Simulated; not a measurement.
## By hand: reaction energy

Consider the reaction energy. Reaction: 6 CoO (R-3m) + O2 (gas) → 2 Co3O4 (Fd-3m). The sign is products less reactants.

Co3O4 (Fd-3m), 14 atoms in the cell; spin state with PBE: moments up on 1 and down on 1 atoms, net moment 0.0 μB a cell. Conventional cell: a = 8.096 Å, b = 8.096 Å, c = 8.096 Å, α = 90.00°, β = 90.00°, γ = 90.00°.

CoO (R-3m), 4 atoms in the cell; metallic (partly filled levels) with PBE; spin state with PBE: moments up on 1 and down on 1 atoms, net moment 0.0 μB a cell. Conventional cell: a = 2.827 Å, b = 2.827 Å, c = 8.007 Å, α = 90.00°, β = 90.00°, γ = 120.00°.

Setting: static, neutral cells (PAW) whose structures rest at the PBE level. The program runs with its default PAW set. Other levels take these structures. The lattices are those relaxed with PBE, so at other levels the solids can be strained. A dispersion term (D3(BJ), or D4 for r2SCAN) was computed beside these levels and is taken off wherever the name lacks it. The PAW files were made for PBE and serve at the other functionals too. Space groups of crystals are read within 0.01 Å. No Hubbard U is applied. No search over spin orders was made beyond those shown.

Total energies of the cells in eV, at zero smearing width. They compare only within one column; the weights balance every element.

```
cell           atoms  weight        r2SCAN
-------------  -----  ------  ------------
Co3O4 (Fd-3m)     14      +1  -35336.25078
CoO (R-3m)         4      −3  -11399.08200
O2 (gas)           2      −1   -1131.96020
```

r2SCAN: (-35336.25078) − 3 × (-11399.08200) − (-1131.96020) = -7.045 eV.

What follows from the r2SCAN value: Per mole of the reaction as written, -7.045 eV × 96.485 = -679.7 kJ.
